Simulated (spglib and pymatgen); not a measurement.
Space group P-62m (No. 189); a = 7.1515 Å, b = 7.1515 Å, c = 3.8207 Å, α = 90.00°, β = 90.00°, γ = 120.00°

| atom | site | symmetry | x | y | z |
|---|---|---|---|---|---|
| Tm | 3f | m2m | 0.0000 | 0.5962 | 0.0000 |
| Zn | 3g | m2m | 0.7479 | 0.7479 | 0.5000 |
| Pd | 1a | -62m | 0.0000 | 0.0000 | 0.0000 |
| Pd | 2d | -6.. | 0.3333 | 0.6667 | 0.5000 |

Question: Describe the stacking of atomic layers parallel to (110) and the surface mesh of an ideal cut.

Answer: Surface mesh 3.821 Å × 12.387 Å, angle 90.0°, area 47.33 Å². The stacking repeats (up to a lateral shift) every 3.576 Å. Layers (atoms within 0.1 Å grouped), per mesh:

```tsv
layer	height (Å)	atoms	gap to next (Å)
1	0.00	Zn2	0.87
2	0.87	Zn	0.36
3	1.23	Tm2	0.76
4	1.99	Tm	0.69
5	2.67	Pd3	0.90
```

Coordinates from mp-1079471 of the Materials Project (computed, not measured). Worked out with spglib and pymatgen to 0.01 Å.
